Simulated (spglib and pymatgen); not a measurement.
Space group P6/mmm (No. 191); a = b = 4.765 Å, c = 3.009 Å, α = β = 90.00°, γ = 120.00°

```csv
atom,site,symmetry,x,y,z
Hf,1a,6/mmm,0.0000,0.0000,0.0000
Co,3g,mmm,0.5000,0.5000,0.5000
B,2c,-6m2,0.3333,0.6667,0.0000
```

Q: Do the factor-group analysis of the Γ-point phonons.

A: Point group 6/mmm, 6 atoms in the primitive cell, 18 modes. Γ = B1g + E2g + 3A2u + B1u + B2u + 4E1u + E2u. Acoustic: A2u + E1u. IR active: 2A2u + 3E1u. Raman active: E2g. Silent: B1g + B1u + B2u + E2u. (Labels as in phonopy's character tables, standard setting.)

Structure: Materials Project mp-7804, relaxed with DFT. (spglib and pymatgen; tolerance 0.01 Å.)
